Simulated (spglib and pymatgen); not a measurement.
NiTe structure problem

```yaml
crystal:
  lattice:
    - [1.93017, 1.11438, 6.68615]
    - [-1.93017, 1.11438, 6.68615]
    - [0.00000, -2.22876, 6.68615]
  atoms:
    - { symbol: Ni, position: [0.13128, 0.13128, 0.13128] }
    - { symbol: Ni, position: [0.86872, 0.86872, 0.86872] }
    - { symbol: Te, position: [0.25603, 0.25603, 0.25603] }
    - { symbol: Te, position: [0.74397, 0.74397, 0.74397] }
```

Q: Give the reciprocal lattice vectors (with 2π) and the volume of the Brillouin zone.

A: rows in 1/Å:
```
 1.6276   0.9397   0.3132
-1.6276   0.9397   0.3132
 0.0000  -1.8794   0.3132
```

Zone volume 2.875 Å⁻³.

Q: How many irreducible k-points remain of a Γ-centred 10×10×10 mesh, with time reversal?

A: 116 of 1000.

The structure is the DFT-relaxed one (GGA, GGA+U or r2SCAN) of Materials Project entry mp-10264. By spglib and pymatgen, symprec 0.01 Å.
